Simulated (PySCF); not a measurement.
Gas-phase reaction: 2 CCl3 + Cl2 ⇌ 2 CCl4

Method: PySCF energies (xtb for GFN2) plus ideal-gas RRHO corrections (1 bar). Table values come from the NASA 1993 polynomials. † marks an energy on the PBE0/def2-TZVP geometry and frequencies; other levels use their own. CCSD(T) freezes the core. Open shells (unrestricted): CCl3 (multiplicity 2); the rest are closed-shell singlets. GFN2 has no spin-polarisation term. B3LYP is the form with VWN-RPA correlation. CCSD(T) isn't extrapolated to the basis-set limit; its ΔH°(298 K) is -338.6 kJ in def2-SVP and -328.8 kJ in def2-TZVPP. The harmonic model lacks anharmonicity and excited electronic states, which grow with temperature; levels with a mode under 35 cm⁻¹ are left out. The table's entry may be an old estimate for CCl3 (not checked at source).

log10 K (1 bar standard state):

```
T (K)  table  B3LYP/def2-TZVP†  CCSD(T)/def2-SVP†  CCSD(T)/def2-TZVPP†  GFN2-xTB
-----  -----  ----------------  -----------------  -------------------  --------
500     26.4              17.0               24.6                 23.6      22.9
600     20.3              12.4               18.7                 17.9      17.5
1400     3.2              -0.5                2.2                  1.8       2.0
1800     0.4              -2.6               -0.5                 -0.8      -0.5
2000    -0.6              -3.3               -1.4                 -1.7      -1.3
```
Ten kJ in ΔG° is worth 1.04 decades in K at 500 K and 0.26 at 2000 K.
